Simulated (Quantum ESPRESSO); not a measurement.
```yaml
crystal:
  lattice:
    - [0.00000, 4.43667, 4.43667]
    - [4.43667, 0.00000, 4.43667]
    - [4.43667, 4.43667, 0.00000]
  atoms:
    - { symbol: Cs, position: [0.75000, 0.75000, 0.75000] }
    - { symbol: Cs, position: [0.25000, 0.25000, 0.25000] }
    - { symbol: Na, position: [0.50000, 0.50000, 0.50000] }
    - { symbol: In, position: [0.00000, 0.00000, 0.00000] }
    - { symbol: F, position: [0.76801, 0.23199, 0.23199] }
    - { symbol: F, position: [0.23199, 0.76801, 0.76801] }
    - { symbol: F, position: [0.23199, 0.76801, 0.23199] }
    - { symbol: F, position: [0.76801, 0.23199, 0.76801] }
    - { symbol: F, position: [0.23199, 0.23199, 0.76801] }
    - { symbol: F, position: [0.76801, 0.76801, 0.23199] }
```
The cell was made here from a computed Materials Project entry: F5 and its equivalents moved by 0.04 Å along (-1.00, 0.00, 0.00), space group kept. The parent is Cs2NaInF6 in Fm-3m; whether this form has been observed was not checked. Stability against distortions was not tested.

A lattice sum over point charges, one formal value an element (Cs +1, Na +1, In +3, F -1), with no Sternheimer factor, costs far less than a self-consistent run. Taken along the main axis of each site's self-consistent tensor, it gives:

```
site                         V along that axis, point charges (a.u.)
---------------------------  ---------------------------------------
F (atoms 5, 6, 7, 8, 9, 10)                                    0.088
```

Problem. How do the values of the PAW reconstruction of the field gradient on a scalar-relativistic PBE ground state (a modified build of Quantum ESPRESSO, JTH datasets) compare?

Solution. 
```
site  Vzz, PAW (a.u.)  PAW over point charges
----  ---------------  ----------------------
F               0.803                     9.1
```
  Cores are frozen. Against all-electron runs on small test molecules, this scheme's |Vzz| missed by −6 to +4 % (−29 % in KF) on F.
